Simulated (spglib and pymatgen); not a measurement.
# HoBrO: one structure

An unreduced description of a crystal follows.

```
CELL_PARAMETERS angstrom
      3.80198    -2.19507     9.99195
     -1.90099    -1.09754    19.98389
      1.90099    -1.09754    -9.99195
ATOMIC_POSITIONS crystal
  Br 0.12366 0.14867 0.03124
  Br 0.90200 0.14867 0.47454
  Ho 0.63262 0.14867 0.01331
  Ho 0.39304 0.14867 0.49247
  O  0.70765 0.14867 0.86324
  O  0.31801 0.14867 0.64254
```

Question: Reduce this cell to its standard setting and name the space group.

Answer: Trigonal, point group -3m, Pearson symbol hR6; the primitive cell holds 6 atoms. Sites, in one of the equivalent choices of origin:

Space group R-3m, hexagonal axes (No. 166); a = b = 3.8020 Å, c = 29.9758 Å, α = β = 90.00°, γ = 120.00°

```tsv
atom	site	symmetry	x	y	z
Ho	6c	3m	0.0000	0.0000	0.1198
Br	6c	3m	0.0000	0.0000	0.3892
O	6c	3m	0.0000	0.0000	0.1948
```

Coordinates from mp-755565 of the Materials Project (computed, not measured). Analysis: spglib and pymatgen, 0.01 Å.
